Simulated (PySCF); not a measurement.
Positional isomers: butadiene amino+boryl. Gas-phase values, no solvent. One relaxed conformer stands for each flexible species; it need not be the lowest. Strings in code marks are SMILES.

Quantity: electronic energy of isomers of C4H8BN relative to `B/C=C(\N)C=C`, in eV.

Level 1: PBE-D3(BJ)/def2-TZVP // PBE0-D4/def2-TZVP (PySCF)
Level 2: B3LYP/3-21G // PBE0-D4/def2-TZVP (PySCF)
Level 3: B3LYP/6-311+G** // PBE0-D4/def2-TZVP (PySCF)
Level 4: PBE/6-31G* // PBE0-D4/def2-TZVP (PySCF)

```tsv
species	level 2	level 3	level 4
`B/C=C\C=C/N`	0.223	0.167	0.167
`B/C=C/C=C/N`	0.025	-0.027	-0.025
`BC(=C)C(=C)N`	0.64	0.48	0.51
`BC(=C)/C=C\N`	0.59	0.45	0.45
`B/C(N)=C/C=C`	0.343	0.219	0.236
`B/C=C/C=C\N`	0.080	0.035	0.042
`B/C=C(/N)C=C`	0.031	0.019	0.024
`B/C=C/C(=C)N`	0.387	0.229	0.282
```

Problem. What does level 1 give for each, and how far do the other levels lie from it on average?

Solution. 
- `B/C=C\C=C/N`: 0.183
- `B/C=C/C=C/N`: -0.002
- `BC(=C)C(=C)N`: 0.51
- `BC(=C)/C=C\N`: 0.46
- `B/C(N)=C/C=C`: 0.247
- `B/C=C/C=C\N`: 0.055
- `B/C=C(/N)C=C`: 0.017
- `B/C=C/C(=C)N`: 0.276
Mean absolute difference from level 1, which has limits of its own, over these rows (drawn at random from the members that have all these levels): level 2 0.071 eV, level 3 0.022 eV, level 4 0.011 eV.
